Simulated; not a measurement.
The lowest singlet and triplet of AlF (SMILES [F][Al]); geometries from B3LYP-D3(BJ)/def2-TZVP, each state relaxed from the structure named, with no frequency check.
Singlet at the triplet's geometry (charge 0, multiplicity 1):
```xyz
2

F      0.000     0.000    -0.984
Al     0.000     0.000     0.682
```

A positive gap puts the triplet lower; no zero-point energy. R- takes a restricted singlet. The triplet is unrestricted in single-reference levels.

Correlated levels freeze the cores.

The values were computed with an electronic-structure code. Each number belongs to the level named beside it.

### Question
One of these levels gives -3.067 eV for the gap E(singlet) − E(triplet), vertical, at the triplet's geometry. Name it.
A) R-MP2/cc-pV(T+d)Z
B) R-B3LYP/def2-TZVPP
C) R-HF/cc-pV(T+d)Z

### Answer
A, R-MP2/cc-pV(T+d)Z. The others give -2.363 (R-HF/cc-pV(T+d)Z), -3.383 (R-B3LYP/def2-TZVPP)
